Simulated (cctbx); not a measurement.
# Sr3ZnIn13Cu9 across an absorption edge

Space group P-6m2 (no. 187), a = 12.0880 Å, b = 12.0880 Å, c = 4.3000 Å, α = 90.00°, β = 90.00°, γ = 120.00°.

```csv
atom,mult.,x,y,z,Ueq (Å²)
In1,1,2/3,1/3,0,0.0181
In2,3,0.2666,0.1333,1/2,0.0209
In3,6,0.6795,0.9588,0,0.0162
In4,3,0.2490,0.7510,1/2,0.0119
Sr1,3,0.5406,0.0813,1/2,0.0270
Zn1,1,0,0,0,0.0283
Cu1,3,0.7629,0.8814,1/2,0.0228
Cu2,3,0.4233,0.2117,0,0.0206
Cu3,3,0.4183,0.5817,0,0.0177
```

This is a model crystal, built by substitution and not relaxed, with assumed displacement parameters.

Calculated with cctbx: free-atom f′ and f″ from the Sasaki tables, no fine structure; amplitudes in electrons.

How do |F(hkl)| and |F(−h−k−l)| change across the Sr K edge?

```text
E (eV)    f'(Sr)   f''           |F|2 2 0        |F|2 0 0        |F|1 0 0        |F|4 0 0
  15505   -2.87   0.56       56.7/  56.7    121.9/ 123.0     51.0/  48.9    138.8/ 136.9
  15855   -3.68   0.54       55.9/  55.9    123.5/ 124.6     51.9/  49.9    138.0/ 136.2
  15985   -4.39   0.53       55.1/  55.1    125.1/ 126.1     52.7/  50.8    137.4/ 135.7
  16045   -5.08   0.52       54.4/  54.4    126.6/ 127.6     53.5/  51.7    136.9/ 135.2
  16075   -5.77   0.52       53.7/  53.7    128.1/ 129.1     54.3/  52.6    136.3/ 134.7
  16090   -6.46   0.52       53.0/  53.0    129.6/ 130.7     55.2/  53.5    135.8/ 134.2
  16097   -7.07   0.52       52.4/  52.4    131.0/ 132.0     55.9/  54.3    135.4/ 133.7
  16101   -7.73   0.52       51.7/  51.7    132.5/ 133.5     56.7/  55.2    134.9/ 133.3
  16109   -8.08   3.77       51.6/  51.6    134.0/ 133.3     54.9/  57.8    132.6/ 135.2
  16113   -7.23   3.77       52.5/  52.5    132.1/ 131.4     53.8/  56.7    133.2/ 135.8
  16120   -6.53   3.76       53.2/  53.2    130.5/ 129.9     52.9/  55.8    133.8/ 136.3
  16135   -5.78   3.76       54.0/  54.0    128.8/ 128.2     51.9/  54.9    134.3/ 136.8
  16165   -5.03   3.74       54.7/  54.7    127.2/ 126.5     51.0/  54.0    134.9/ 137.3
  16255   -4.05   3.70       55.8/  55.8    124.9/ 124.3     49.7/  52.7    135.6/ 138.0
  16505   -2.99   3.59       56.8/  56.8    122.5/ 121.8     48.4/  51.4    136.4/ 138.6
```

The edge is at 16105 eV. f′ of Sr falls from -4.4 e at 15985 eV to -7.7 e at 4 eV below it, and f″ steps from 0.52 to 3.77 e across it. Over that approach |F| changes by -6 % (2 2 0), +6 % (2 0 0), +8 % (1 0 0) and -2 % (4 0 0): a reflection falls where Sr scatters in phase with the total and rises where it scatters against it; it hardly moves where the Sr term is small or cancels by symmetry or lies in quadrature to the total. The f″ term interferes with the normal scattering with opposite sign for the two Friedel mates. The largest Friedel difference in the scan is 6.0 % of the mean (1 0 0, at 16505 eV).

The run (cctbx, resonant scattering, Sr3ZnIn13Cu9) took 0.24 s on 1 thread of Arm Neoverse V2, shared host.

[Logs are printed without paths, hosts, clocks, repeated set-up lines and the standing remarks that a program may print on its own settings, such as how far it seeks lower states.]
